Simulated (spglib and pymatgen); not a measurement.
Space group P6₃/mcm (No. 193); a = 9.695 Å, b = 9.695 Å, c = 6.644 Å, α = 90.00°, β = 90.00°, γ = 120.00°

| atom | site | symmetry | x | y | z |
|---|---|---|---|---|---|
| Pr | 4d | 3.2 | 0.3333 | 0.6667 | 0.0000 |
| Pr | 6g | m2m | 0.2575 | 0.2575 | 0.2500 |
| Cu | 2b | -3.m | 0.0000 | 0.0000 | 0.0000 |
| Bi | 6g | m2m | 0.6153 | 0.6153 | 0.2500 |

Problem. How many optical modes are there at Γ, of which symmetry, and which show in IR and Raman spectra?

Solution. Point group 6/mmm, 18 atoms in the primitive cell, 54 modes. Γ = 2A1g + 3A2g + B1g + 2B2g + 3E1g + 5E2g + 4A2u + 4B1u + 2B2u + 6E1u + 4E2u. Acoustic: A2u + E1u. IR active: 3A2u + 5E1u. Raman active: 2A1g + 3E1g + 5E2g. Silent: 3A2g + B1g + 2B2g + 4B1u + 2B2u + 4E2u. (Labels as in phonopy's character tables, standard setting.)

The structure is the DFT-relaxed one (GGA, GGA+U or r2SCAN) of Materials Project entry mp-1188561. Analysis: spglib and pymatgen, 0.01 Å.
